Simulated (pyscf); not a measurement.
Optimised with ωB97X-D3(BJ)/def2-SVP in PySCF. MP2 and CC: frozen core, UHF for open shells. ΔMP2 is the change of the MP2 total energy from the triple- to the quadruple-zeta basis.

Task: How much does it cost (ΔH, 298 K, CCSD(T)/def2-TZVPP + ΔMP2(QZVPP)) to split H₂N–In(OH)–OH (SMILES [NH2][In]([OH])[OH]) at its In–N bond into NH₂• + [HO–In–OH]•?

Result: In–N to NH₂• + [HO–In–OH]•: 71.3 kcal/mol. The radicals are drawn with the spin at the cut bond; how far it spreads was not checked. Other isomers of [HO–In–OH]• were not searched in full and may lie lower. The CCSD(T) − MP2 part came from the unnamed code, without density fitting, on the same reference. The frozen core leaves the outer d or s,p core shells of the metals and heavy elements correlated in the MP2 and CC values, and def2-TZVPP describes them poorly, which can shift differences by a few kcal/mol. Elements past Kr carry the def2 core potentials, without spin-orbit coupling.
